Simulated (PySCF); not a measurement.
C4H5BO2, SMILES C=CB1OC=CO1.

Coordinates come from a ωB97X-D3(BJ)/def2-SVP optimisation. The structure was generated by enumeration, and PubChem lists no compound with its InChIKey, so it may never have been made. The values are those of a single conformer.

Two levels are set side by side: TDA-PBE/def2-SVPD (PySCF) and TDA-CAM-B3LYP/def2-SVPD (PySCF). Vertical, same geometry. The lowest singlet is HOMO→LUMO 91 % with PBE and HOMO→LUMO 96 % with the other functional; states are paired by order. Differences are taken from unrounded values.

```
quantity                               TDA-CAM-B3LYP
-------------------------------------  -------------
lowest singlet excitation (eV)                  5.77
lowest triplet excitation (TDA) (eV)            3.84
first bright state (f over 0.05) (eV)           5.77
its oscillator strength                         0.31
```

Problem. What does TDA-PBE give, and how far is it from TDA-CAM-B3LYP? (An estimate is asked for; the answer gives what the named calculation found.)

Solution. 
| quantity | TDA-PBE | TDA-PBE minus TDA-CAM-B3LYP |
|---|---|---|
| lowest singlet excitation (eV) | 4.45 | -1.32 |
| lowest triplet excitation (TDA) (eV) | 3.49 | -0.36 |
| first bright state (f over 0.05) (eV) | 4.45 | -1.32 |
| its oscillator strength | 0.20 | -0.10 |

A lower first singlet is the usual sign of a functional without exact exchange. Differences between two approximate levels are no errors against the true value.

Rough cost on one machine, each run with all the roots and properties that it gave: TDA-CAM-B3LYP against TDA-PBE about 4 times.
